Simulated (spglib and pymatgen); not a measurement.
# Ba3Sb4O in P2₁/c

Space group P2₁/c (No. 14); a = 7.0959 Å, b = 13.0362 Å, c = 13.1080 Å, α = 90.00°, β = 112.36°, γ = 90.00°

| atom | site | symmetry | x | y | z |
|---|---|---|---|---|---|
| Ba | 4e | 1 | 0.1895 | 0.2655 | 0.0200 |
| Ba | 4e | 1 | 0.7963 | 0.0583 | 0.0471 |
| Ba | 4e | 1 | 0.3888 | 0.0526 | 0.2786 |
| Sb | 4e | 1 | 0.0695 | 0.4797 | 0.1580 |
| Sb | 4e | 1 | 0.7254 | 0.3440 | 0.0650 |
| Sb | 4e | 1 | 0.3516 | 0.3443 | 0.3144 |
| Sb | 4e | 1 | 0.7011 | 0.2686 | 0.2635 |
| O | 4e | 1 | 0.1670 | 0.0860 | 0.0793 |

How many optical modes are there at Γ, of which symmetry, and which show in IR and Raman spectra?

Point group 2/m, 32 atoms in the primitive cell, 96 modes. Γ = 24Ag + 24Bg + 24Au + 24Bu. Acoustic: Au + 2Bu. IR active: 23Au + 22Bu. Raman active: 24Ag + 24Bg. Silent: none. (Labels as in phonopy's character tables, standard setting.)

Can this crystal be polar, piezoelectric or chiral, and how many independent tensor components has it?

Point group: 2/m
Centre of inversion: yes
Chiral (Sohncke) group: no
Spontaneous polarisation: forbidden
Dielectric tensor: 4 independent; non-zero ε11, ε22, ε33, ε13
Piezoelectric tensor: all zero
Elastic tensor: 13 independent; non-zero C11, C12, C13, C15, C22, C23, C25, C33, C35, C44, C46, C55, C66

(Cartesian frame: b along y, a along x; Voigt indices.)

Coordinates from mp-555414 of the Materials Project (computed, not measured). (spglib and pymatgen; tolerance 0.01 Å.)
